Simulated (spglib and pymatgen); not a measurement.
Space group P4/nmm, origin choice 1 (No. 129); a = b = 3.6475 Å, c = 7.1390 Å, α = β = γ = 90.00°

```tsv
atom	site	symmetry	x	y	z
Hf	2c	4mm	0.0000	0.5000	0.3604
V	2a	-4m2	0.0000	0.0000	0.0000
Si	2c	4mm	0.5000	0.0000	0.2472
```

**Question.** Generate every atomic position in the conventional cell.

**Answer.** 6 atoms, in fractional coordinates:

| atom | x | y | z |
|---|---|---|---|
| Hf | 0.0000 | 0.5000 | 0.3604 |
| Hf | 0.5000 | 0.0000 | 0.6396 |
| V | 0.0000 | 0.0000 | 0.0000 |
| V | 0.5000 | 0.5000 | 0.0000 |
| Si | 0.0000 | 0.5000 | 0.7528 |
| Si | 0.5000 | 0.0000 | 0.2472 |

Coordinates from mp-1018720 of the Materials Project (computed, not measured). Worked out with spglib and pymatgen to 0.01 Å.
